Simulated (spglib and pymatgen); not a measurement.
Total pair distribution g(r) of the ideal crystal, all pairs weighted alike, broadened by a Gaussian of σ = 0.08 Å:

```json
[
 {"r (Å)": "2.6", "g(r)": "0.00"},
 {"r (Å)": "2.7", "g(r)": "0.02"},
 {"r (Å)": "2.8", "g(r)": "0.70"},
 {"r (Å)": "2.9", "g(r)": "5.74"},
 {"r (Å)": "3.0", "g(r)": "9.91"},
 {"r (Å)": "3.1", "g(r)": "3.59"},
 {"r (Å)": "3.2", "g(r)": "0.27"},
 {"r (Å)": "3.3", "g(r)": "0.00"},
 {"r (Å)": "3.4", "g(r)": "0.00"},
 {"r (Å)": "3.5", "g(r)": "0.00"},
 {"r (Å)": "3.6", "g(r)": "0.00"},
 {"r (Å)": "3.7", "g(r)": "0.00"},
 {"r (Å)": "3.8", "g(r)": "0.00"},
 {"r (Å)": "3.9", "g(r)": "0.00"},
 {"r (Å)": "4.0", "g(r)": "0.05"},
 {"r (Å)": "4.1", "g(r)": "0.75"},
 {"r (Å)": "4.2", "g(r)": "2.40"},
 {"r (Å)": "4.3", "g(r)": "1.61"},
 {"r (Å)": "4.4", "g(r)": "0.23"},
 {"r (Å)": "4.5", "g(r)": "0.01"},
 {"r (Å)": "4.6", "g(r)": "0.00"},
 {"r (Å)": "4.7", "g(r)": "0.00"},
 {"r (Å)": "4.8", "g(r)": "0.00"},
 {"r (Å)": "4.9", "g(r)": "0.02"},
 {"r (Å)": "5.0", "g(r)": "0.61"},
 {"r (Å)": "5.1", "g(r)": "4.32"},
 {"r (Å)": "5.2", "g(r)": "6.40"},
 {"r (Å)": "5.3", "g(r)": "1.99"},
 {"r (Å)": "5.4", "g(r)": "0.13"},
 {"r (Å)": "5.5", "g(r)": "0.00"},
 {"r (Å)": "5.6", "g(r)": "0.00"},
 {"r (Å)": "5.7", "g(r)": "0.01"},
 {"r (Å)": "5.8", "g(r)": "0.22"},
 {"r (Å)": "5.9", "g(r)": "1.59"},
 {"r (Å)": "6.0", "g(r)": "2.41"}
]
```

To which candidate does the pair distribution belong?
A) YHo, P-6m2 (No. 187), a = b = 3.6110 Å, c = 5.7992 Å, α = β = 90.00°, γ = 120.00°
B) HoGa6, P4/nbm, origin choice 1 (No. 125), a = b = 5.9035 Å, c = 7.4957 Å, α = β = γ = 90.00°
C) HoGa3, Pm-3m (No. 221), a = b = c = 4.2275 Å, α = β = γ = 90.00°
D) HoIr, Pm-3m (No. 221), a = b = c = 3.3899 Å, α = β = γ = 90.00°

C, HoGa3, Pm-3m (No. 221), a = b = c = 4.2275 Å, α = β = γ = 90.00°

Other candidates: YHo, DFT-relaxed, Materials Project mp-1215900; HoGa6, DFT-relaxed, Materials Project mp-1103872; HoIr, DFT-relaxed, Materials Project mp-11476.

Structure: Materials Project mp-2688, relaxed with DFT. Worked out with spglib and pymatgen to 0.01 Å.
